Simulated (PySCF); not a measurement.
Gas-phase reaction: 2 HCOOH + O₂ ⇌ 2 H₂O + 2 CO₂

Method: PySCF energies plus ideal-gas RRHO corrections (1 bar). 'Table' is the NASA 1993 thermochemical table (part measured, part estimated). † marks an energy on the PBE0/def2-TZVP geometry and frequencies; other levels use their own. 6-31G* has spherical d functions here. Open shells (unrestricted): O₂ (multiplicity 3); the rest are closed-shell singlets.

| level | ΔH°(298 K), kJ |
|---|---|
| table | -513.5 |
| HF/6-31G* | ? |
| HF/def2-TZVP† | -446.2 |
| PBE/def2-TZVP† | ? |
| PBE0/def2-QZVP† | ? |
| ωB97M-V/def2-TZVP† | -475.4 |
| ωB97X-V/def2-TZVP† | -451.3 |

Problem. What belongs in the gaps?

Solution. 
- HF/6-31G*, ΔH°(298 K), kJ: -400.9
- PBE/def2-TZVP†, ΔH°(298 K), kJ: -457.9
- PBE0/def2-QZVP†, ΔH°(298 K), kJ: -472.0
